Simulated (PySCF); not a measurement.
Gas-phase reaction: 2 SnH3F ⇌ SnF2 + 4 H + SnH2

Computed with PySCF (xtb for GFN2) and rigid-rotor harmonic-oscillator thermochemistry at 1 bar. † marks an energy on the PBE0/def2-TZVP geometry and frequencies; other levels use their own. MP2 and CCSD(T) freeze the core. Open shells (unrestricted): H (multiplicity 2); the rest are closed-shell singlets. GFN2 has no spin-polarisation term. Sn: scalar-relativistic def2 core potential, no spin-orbit coupling. SnH3F, SnH2: computed as isolated molecules; such fragments, hydroxides, amides, oligomers or adducts are transient or little studied in the gas. MP2 isn't extrapolated to the basis-set limit; its ΔH°(298 K) is 844.7 kJ in def2-SVP and 853.1 kJ in def2-TZVPP. CCSD(T) isn't extrapolated to the basis-set limit; its ΔH°(298 K) is 874.4 kJ in def2-SVP and 910.5 kJ in def2-TZVPP. The harmonic model lacks anharmonicity and excited electronic states, which grow with temperature; levels with a mode under 35 cm⁻¹ are left out.

ΔH° and ΔS° at 298 K: BLYP/def2-TZVP† 827 kJ, 441 J/K; CCSD(T)/def2-SVP† 874 kJ, 441 J/K; GFN2-xTB 796 kJ, 442 J/K; HF/def2-TZVP† 711 kJ, 441 J/K; MP2/def2-SVP† 845 kJ, 441 J/K; MP2/def2-TZVPP† 853 kJ, 441 J/K.

### Question
With the heat capacities included, give log10 K (1 bar) at 500, 600, 1200, 1600, 1800 K from BLYP/def2-TZVP†, CCSD(T)/def2-SVP†, GFN2-xTB, HF/def2-TZVP†, MP2/def2-SVP†, MP2/def2-TZVPP†.

### Answer
| T (K) | BLYP/def2-TZVP† | CCSD(T)/def2-SVP† | GFN2-xTB | HF/def2-TZVP† | MP2/def2-SVP† | MP2/def2-TZVPP† |
|---|---|---|---|---|---|---|
| 500 | -63.1 | -68.0 | -59.8 | -51.0 | -64.9 | -65.8 |
| 600 | -48.6 | -52.7 | -45.8 | -38.5 | -50.1 | -50.8 |
| 1200 | -11.9 | -14.0 | -10.7 | -6.9 | -12.7 | -13.1 |
| 1600 | -2.8 | -4.3 | -1.9 | 1.0 | -3.3 | -3.6 |
| 1800 | 0.3 | -1.1 | 1.0 | 3.7 | -0.2 | -0.4 |
